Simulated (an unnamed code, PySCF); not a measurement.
Breaking a bond: SMILES CC. The C1–C5 bond (C1 also carries H, H, H; C5 carries H, H, H) is varied alone, starting from the PBE0/def2-TZVP optimised geometry.

Levels of theory: CASSCF(2,2)/cc-pVTZ (unnamed code); RCCSD = CCSD on RHF/cc-pVTZ, frozen core run with the unnamed code; RMP2/6-31G* = restricted MP2 (frozen core)/6-31G*, spherical d run with PySCF.

Energies are in kJ/mol, each relative to the lowest point of its own curve near equilibrium.

```json
[
 {"R / Å": "1.20", "CASSCF(2,2)": "294.7", "RCCSD": "271.8", "RMP2/6-31G*": "287.1"},
 {"R / Å": "1.31", "CASSCF(2,2)": "110.0", "RCCSD": "95.8", "RMP2/6-31G*": "101.2"},
 {"R / Å": "1.35", "CASSCF(2,2)": "70.2", "RCCSD": "58.9", "RMP2/6-31G*": "62.2"},
 {"R / Å": "1.41", "CASSCF(2,2)": "30.2", "RCCSD": "22.8", "RMP2/6-31G*": "24.1"},
 {"R / Å": "1.46", "CASSCF(2,2)": "11.0", "RCCSD": "6.6", "RMP2/6-31G*": "7.0"},
 {"R / Å": "1.52", "CASSCF(2,2)": "0.9", "RCCSD": "0.0", "RMP2/6-31G*": "0.0"},
 {"R / Å": "1.55", "CASSCF(2,2)": "0.0", "RCCSD": "0.8", "RMP2/6-31G*": "0.8"},
 {"R / Å": "1.58", "CASSCF(2,2)": "1.4", "RCCSD": "3.9", "RMP2/6-31G*": "4.1"},
 {"R / Å": "1.65", "CASSCF(2,2)": "11.7", "RCCSD": "17.9", "RMP2/6-31G*": "18.9"},
 {"R / Å": "1.74", "CASSCF(2,2)": "35.2", "RCCSD": "46.2", "RMP2/6-31G*": "48.7"},
 {"R / Å": "1.88", "CASSCF(2,2)": "84.0", "RCCSD": "102.4", "RMP2/6-31G*": "108.4"},
 {"R / Å": "2.06", "CASSCF(2,2)": "153.0", "RCCSD": "181.6", "RMP2/6-31G*": "192.9"},
 {"R / Å": "2.29", "CASSCF(2,2)": "233.9", "RCCSD": "277.6", "RMP2/6-31G*": "295.8"},
 {"R / Å": "2.50", "CASSCF(2,2)": "292.8", "RCCSD": "352.5", "RMP2/6-31G*": "377.1"},
 {"R / Å": "2.74", "CASSCF(2,2)": "340.8", "RCCSD": "—", "RMP2/6-31G*": "452.2"},
 {"R / Å": "3.05", "CASSCF(2,2)": "377.2", "RCCSD": "—", "RMP2/6-31G*": "521.6"},
 {"R / Å": "3.37", "CASSCF(2,2)": "395.2", "RCCSD": "—", "RMP2/6-31G*": "563.8"},
 {"R / Å": "3.67", "CASSCF(2,2)": "402.5", "RCCSD": "—", "RMP2/6-31G*": "579.6"},
 {"R / Å": "4.09", "CASSCF(2,2)": "406.2", "RCCSD": "—", "RMP2/6-31G*": "568.4"},
 {"R / Å": "4.57", "CASSCF(2,2)": "407.2", "RCCSD": "—", "RMP2/6-31G*": "520.8"},
 {"R / Å": "5.39", "CASSCF(2,2)": "407.4", "RCCSD": "—", "RMP2/6-31G*": "402.2"}
]
```

At the longest distance, 5.39 Å, CASSCF(2,2) lies highest above its minimum (407.4 kJ/mol) and RMP2/6-31G* lowest (402.2 kJ/mol).

The RMP2/6-31G* curve passes through a maximum at 3.67 Å and then falls by 177.4 kJ/mol up to the last usable point.

Dashes: no converged value, or the column stops at the first point that the program doubted or that broke a chosen test of continuity, which isn't proof of a fault.

The restricted form behind RMP2/6-31G* keeps the bonding electrons paired and can't separate into open-shell fragments.
